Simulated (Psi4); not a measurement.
C$_{2}$H$_{7}$F$_{3}$Si$_{2}$ (SMILES F[Si](F)(F)CC[SiH3]), singlet, at a GFN2-xTB geometry, atoms displaced at random by about 0.03 Å a coordinate; TPSS/STO-3G, gradient (Psi4 1.11).

The Psi4 input:
```
memory 2 GB

molecule {
0 1
  Si    3.26179986   -0.45263973    0.24208877
  C     1.32283363   -0.66621391    0.18116946
  C     0.49289054    0.58033727   -0.13510307
  Si   -1.28458721    0.29891934   -0.13664417
  F    -2.17739739    1.56103789   -0.47875610
  F    -1.79049738   -0.79833879   -1.23550487
  F    -1.93200976   -0.22622491    1.25954779
  H     3.88731907   -1.68544861    0.57636568
  H     3.53049193    0.62929630    1.24550844
  H     3.64091312    0.00994450   -1.12273795
  H     1.02938276   -1.08937691    1.22072513
  H     1.03714992   -1.50023137   -0.45526654
  H     0.81813459    1.33719842    0.63553348
  H     0.92047680    0.92234547   -1.14560863
symmetry c1
no_reorient
no_com
}

set basis sto-3g

gradient('tpss')
print_variables()
```

Task: What does Psi4 print? Leave out banner, timings and long lists.

Result: 
```
gradient() will perform analytic gradient computation.

   => Loading Basis Set <=

    Name: STO-3G
    Role: ORBITAL
    Keyword: BASIS

         ---------------------------------------------------------
                                   SCF
               by Justin Turney, Rob Parrish, Andy Simmonett
                          and Daniel G. A. Smith
                              RKS Reference
         ---------------------------------------------------------

  ==> Geometry <==

    Molecular point group: c1
    Full point group: C1

    Geometry (in Angstrom), charge = 0, multiplicity = 1:

       Center              X                  Y                   Z               Mass
    ------------   -----------------  -----------------  -----------------  -----------------
         SI           3.261799860000    -0.452639730000     0.242088770000    27.976926534650
         C            1.322833630000    -0.666213910000     0.181169460000    12.000000000000
         C            0.492890540000     0.580337270000    -0.135103070000    12.000000000000
         SI          -1.284587210000     0.298919340000    -0.136644170000    27.976926534650
         F           -2.177397390000     1.561037890000    -0.478756100000    18.998403162730
         F           -1.790497380000    -0.798338790000    -1.235504870000    18.998403162730
         F           -1.932009760000    -0.226224910000     1.259547790000    18.998403162730
         H            3.887319070000    -1.685448610000     0.576365680000     1.007825032230
         H            3.530491930000     0.629296300000     1.245508440000     1.007825032230
         H            3.640913120000     0.009944500000    -1.122737950000     1.007825032230
         H            1.029382760000    -1.089376910000     1.220725130000     1.007825032230
         H            1.037149920000    -1.500231370000    -0.455266540000     1.007825032230
         H            0.818134590000     1.337198420000     0.635533480000     1.007825032230
         H            0.920476800000     0.922345470000    -1.145608630000     1.007825032230

  Running in c1 symmetry.

  Rotational constants: A =      0.12062  B =      0.02333  C =      0.02325 [cm^-1]
  Rotational constants: A =   3615.96544  B =    699.36930  C =    697.05219 [MHz]
  Nuclear repulsion =  469.261969441648205

  Charge       = 0
  Multiplicity = 1
  Electrons    = 74
  Nalpha       = 37
  Nbeta        = 37

  ==> Algorithm <==

  SCF Algorithm Type is DF.
  DIIS enabled.
  MOM disabled.
  Fractional occupation disabled.
  Guess Type is SAD.
  Energy threshold   = 1.00e-08
  Density threshold  = 1.00e-08
  Integral threshold = 1.00e-12

  ==> Primary Basis <==

  Basis Set: STO-3G
    Blend: STO-3G
    Number of shells: 32
    Number of basis functions: 50
    Number of Cartesian functions: 50
    Spherical Harmonics?: true
    Max angular momentum: 1

  ==> DFT Potential <==

   => LibXC <=

    Version 7.1.2
    S. Lehtola, C. Steigemann, M. J. T. Oliveira, and M. A. L. Marques,  SoftwareX 7, 1–5 (2018) (10.1016/j.softx.2017.11.002)

   => Composite Functional: TPSS <=

    TPSS Meta-GGA XC Functional

    J. Tao, et al., Phys. Rev. Lett., 91, 146401, 2003

    Deriv               =              1
    GGA                 =           TRUE
    Meta                =           TRUE

    Exchange Hybrid     =          FALSE
    MP2 Hybrid          =          FALSE

   => Exchange Functionals <=

    1.0000   XC_MGGA_X_TPSS

   => Correlation Functionals <=

    1.0000   XC_MGGA_C_TPSS

   => LibXC Density Thresholds  <==

    XC_MGGA_C_TPSS:  1.00E-15
    XC_MGGA_X_TPSS:  1.00E-15

   => Molecular Quadrature <=

    Radial Scheme          =       TREUTLER
    Pruning Scheme         =           NONE
    Nuclear Scheme         =       TREUTLER

    Blocking Scheme        =         OCTREE
    BS radius alpha        =              1
    Pruning alpha          =              1
    Radial Points          =             75
    Spherical Points       =            302
    Total Points           =         295340
    Total Blocks           =           2257
    Max Points             =            256
    Max Functions          =             42
    Weights Tolerance      =       1.00E-15

   => Loading Basis Set <=

    Name: (STO-3G AUX)
    Role: JKFIT
    Keyword: DF_BASIS_SCF

  ==> Integral Setup <==

  SCF_SUBTYPE=INCORE selected. In-core MEM_DF algorithm will be used.
  Using in-core AOs.

  ==> MemDFJK: Density-Fitted J/K Matrices <==

    J tasked:                   Yes
    K tasked:                    No
    wK tasked:                   No
    Algorithm:                 Core
    Schwarz Cutoff:           1E-12
    Mask sparsity (%):      10.0800
    Fitting Condition:        1E-10

   => Auxiliary Basis Set <=

  Basis Set: (STO-3G AUX)
    Blend: DEF2-UNIVERSAL-JKFIT
    Number of shells: 243
    Number of basis functions: 763
    Number of Cartesian functions: 907
    Spherical Harmonics?: true
    Max angular momentum: 4

  Minimum eigenvalue in the overlap matrix is 2.2564669861E-01.
  Reciprocal condition number of the overlap matrix is 9.3143809632E-02.
    Using symmetric orthogonalization.

  ==> Pre-Iterations <==

  SCF Guess: Superposition of Atomic Densities via on-the-fly atomic UHF (no occupation information).

   -------------------------
    Irrep   Nso     Nmo
   -------------------------
     A         50      50
   -------------------------
    Total      50      50
   -------------------------

  ==> Iterations <==

                           Total Energy        Delta E     RMS |[F,P]|

   @DF-RKS iter SAD:  -944.28470186500340   -9.44285e+02   0.00000e+00
   @DF-RKS iter   1:  -946.98996150465405   -2.70526e+00   7.48796e-03 ADIIS/DIIS
   @DF-RKS iter   2:  -946.94986173424627    4.00998e-02   9.17567e-03 ADIIS/DIIS
   @DF-RKS iter   3:  -947.09777806722832   -1.47916e-01   1.33164e-03 ADIIS/DIIS
   @DF-RKS iter   4:  -947.10070845580083   -2.93039e-03   3.00614e-04 ADIIS/DIIS
[...]
  @DF-RKS Final Energy:  -947.10085697326417
    Total Energy =                       -947.1008569732641718
[...]
 ------------------------------------------------------------------------------------

 L = 1.  Multiply by 2.5417464519 to convert [e a0] to [Debye]
 Dipole X            :          0.0237796            0.6426005            0.6663801
 Dipole Y            :         -1.4400585            1.4827740            0.0427155
 Dipole Z            :          2.6902861           -2.6177928            0.0724934
 Magnitude           :                                                    0.6716713

 ------------------------------------------------------------------------------------

         ------------------------------------------------------------
                                   SCF GRAD
                          Rob Parrish, Justin Turney,
                       Andy Simmonett, and Alex Sokolov
         ------------------------------------------------------------

  ==> Geometry <==

    Molecular point group: c1
    Full point group: C1

    Geometry (in Angstrom), charge = 0, multiplicity = 1:

       Center              X                  Y                   Z               Mass
    ------------   -----------------  -----------------  -----------------  -----------------
         SI           3.261799860000    -0.452639730000     0.242088770000    27.976926534650
         C            1.322833630000    -0.666213910000     0.181169460000    12.000000000000
         C            0.492890540000     0.580337270000    -0.135103070000    12.000000000000
         SI          -1.284587210000     0.298919340000    -0.136644170000    27.976926534650
         F           -2.177397390000     1.561037890000    -0.478756100000    18.998403162730
         F           -1.790497380000    -0.798338790000    -1.235504870000    18.998403162730
         F           -1.932009760000    -0.226224910000     1.259547790000    18.998403162730
         H            3.887319070000    -1.685448610000     0.576365680000     1.007825032230
         H            3.530491930000     0.629296300000     1.245508440000     1.007825032230
         H            3.640913120000     0.009944500000    -1.122737950000     1.007825032230
         H            1.029382760000    -1.089376910000     1.220725130000     1.007825032230
         H            1.037149920000    -1.500231370000    -0.455266540000     1.007825032230
         H            0.818134590000     1.337198420000     0.635533480000     1.007825032230
         H            0.920476800000     0.922345470000    -1.145608630000     1.007825032230

  Nuclear repulsion =  469.261969441648205

  ==> Basis Set <==

  Basis Set: STO-3G
    Blend: STO-3G
    Number of shells: 32
    Number of basis functions: 50
    Number of Cartesian functions: 50
    Spherical Harmonics?: true
    Max angular momentum: 1

  ==> DFJKGrad: Density-Fitted SCF Gradients <==

    Gradient:                    1
    J tasked:                  Yes
    K tasked:                   No
    wK tasked:                  No
    Integrals threads:           1
    Schwarz Cutoff:          1E-12
    Fitting Condition:       1E-10

   => Auxiliary Basis Set <=

  Basis Set: (STO-3G AUX)
    Blend: DEF2-UNIVERSAL-JKFIT
    Number of shells: 243
    Number of basis functions: 763
    Number of Cartesian functions: 907
    Spherical Harmonics?: true
    Max angular momentum: 4

  ==> DFT Potential <==

   => LibXC <=

    Version 7.1.2
    S. Lehtola, C. Steigemann, M. J. T. Oliveira, and M. A. L. Marques,  SoftwareX 7, 1–5 (2018) (10.1016/j.softx.2017.11.002)

   => Composite Functional: TPSS <=

    TPSS Meta-GGA XC Functional

    J. Tao, et al., Phys. Rev. Lett., 91, 146401, 2003

    Deriv               =              1
    GGA                 =           TRUE
    Meta                =           TRUE

    Exchange Hybrid     =          FALSE
    MP2 Hybrid          =          FALSE

   => Exchange Functionals <=

    1.0000   XC_MGGA_X_TPSS

   => Correlation Functionals <=

    1.0000   XC_MGGA_C_TPSS

   => LibXC Density Thresholds  <==

    XC_MGGA_C_TPSS:  1.00E-15
    XC_MGGA_X_TPSS:  1.00E-15

   => Molecular Quadrature <=

    Radial Scheme          =       TREUTLER
    Pruning Scheme         =           NONE
    Nuclear Scheme         =       TREUTLER

    Blocking Scheme        =         OCTREE
    BS radius alpha        =              1
    Pruning alpha          =              1
    Radial Points          =             75
    Spherical Points       =            302
    Total Points           =         295340
    Total Blocks           =           2257
    Max Points             =            256
    Max Functions          =             42
    Weights Tolerance      =       1.00E-15

  -Total Gradient:
     Atom            X                  Y                   Z
    ------   -----------------  -----------------  -----------------
       1        0.031389716219    -0.038426556329     0.014726055376
       2       -0.020335913190     0.041035384453    -0.059978077069
       3       -0.069888573536    -0.033144283961     0.014538269647
       4        0.032034886514     0.032005223529     0.001342529365
       5        0.020095219330    -0.043909887064     0.011224084880
       6       -0.004757300601     0.009574427766     0.007990133238
       7       -0.002846187668     0.006564902162    -0.016450962886
       8       -0.007119215567     0.009273990280    -0.003547557143
       9       -0.000559009730     0.019399331977     0.016004081184
      10       -0.001689601590     0.006795273553    -0.020041312836
      11       -0.006776261272    -0.017556131435     0.024977732697
      12       -0.001003279881     0.008553775729     0.018484343302
      13        0.010781541646     0.002374330025     0.015029162403
      14        0.020931466806    -0.002061125066    -0.023692593485

  Variable Map:
  ----------------------------------------------------------------------------
[...]
  Array Variable Map:
  ----------------------------------------------------------------------------
[...]
[...]
```
